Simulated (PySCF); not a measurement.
Gas-phase reaction: 3 Cl2 + 2 NH3 = 6 HCl + N2

Method: PySCF energies (xtb for GFN2) plus ideal-gas RRHO corrections (1 bar). The comparison is the NASA 1993 polynomial table, which mixes measured and estimated data. † marks an energy on the PBE0/def2-TZVP geometry and frequencies; other levels use their own. CCSD(T) freezes the core. 6-31G* has spherical d functions here. All species are closed-shell singlets. B3LYP is the form with VWN-RPA correlation. CCSD(T) isn't extrapolated to the basis-set limit; its ΔH°(298 K) is -591.8 kJ in def2-SVP and -507.3 kJ in def2-TZVPP. The harmonic model lacks anharmonicity and excited electronic states, which grow with temperature; levels with a mode under 35 cm⁻¹ are left out.

| level | ΔH°(298 K), kJ | minus table | ΔG°(2000 K), kJ |
|---|---|---|---|
| table | -462.0 | - | -999.5 |
| B3LYP/6-31G* | -456.8 | 5.2 | -997.7 |
| BLYP/def2-TZVP† | -436.4 | 25.6 | -980.2 |
| CCSD(T)/def2-SVP† | -591.8 | -129.8 | -1135.6 |
| GFN2-xTB | -42.1 | 419.9 | -584.6 |
| HF/6-31G* | -581.4 | -119.4 | -1130.1 |
| HF/def2-TZVP† | -561.5 | -99.5 | -1105.3 |
| PBE/def2-SVP | -446.1 | 15.9 | -980.1 |
| PBE/def2-TZVP† | -399.1 | 62.9 | -942.9 |
| PBE0/def2-QZVP† | -414.5 | 47.5 | -958.3 |
| PBE0/def2-TZVP | -418.8 | 43.2 | -962.5 |
